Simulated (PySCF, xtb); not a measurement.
C2HF4, SMILES F[C](F)C(F)F (connectivity only; charge and spin as stated), charge +1, multiplicity 1. Other conformers were not sampled.

Harmonic wavenumbers (cm⁻¹) from GFN2-xTB (xtb) at its own minimum, in rising order: 85, 166, 275, 391, 472, 512, 653, 762, 1040, 1102, 1103, 1157, 1366, 1465, 2426.

Question: What does r2SCAN-D4/def2-SVP (PySCF) give at its own minimum? (An estimate is asked for; the answer gives what the named calculation found.)

Answer: 34, 204, 254, 420, 491, 578, 760, 873, 1175, 1230, 1325, 1357, 1504, 1631, 2958. Paired by order, the mean absolute difference is 131 cm⁻¹ and the zero-point energies are 18.5 and 21.1 kcal/mol.
